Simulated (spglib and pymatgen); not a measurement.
**K₂RbYV₂O₈ in P-3m1**

Space group P-3m1 (No. 164); a = b = 6.0414 Å, c = 7.8546 Å, α = β = 90.00°, γ = 120.00°

```
atom  site  symmetry       x       y       z
----  ----  --------  ------  ------  ------
K       2d       3m.  0.6667  0.3333  0.2980
Rb      1a      -3m.  0.0000  0.0000  0.0000
Y       1b      -3m.  0.0000  0.0000  0.5000
V       2d       3m.  0.3333  0.6667  0.2527
O       2d       3m.  0.3333  0.6667  0.0385
O       6i       .m.  0.1745  0.3490  0.3291
```

Task: Do the factor-group analysis of the Γ-point phonons.

Result: Point group -3m, 14 atoms in the primitive cell, 42 modes. Γ = 5A1g + A2g + 6Eg + A1u + 7A2u + 8Eu. Acoustic: A2u + Eu. IR active: 6A2u + 7Eu. Raman active: 5A1g + 6Eg. Silent: A2g + A1u. (Labels as in phonopy's character tables, standard setting.)

Coordinates from mp-1211701 of the Materials Project (computed, not measured). Analysis: spglib and pymatgen, 0.01 Å.
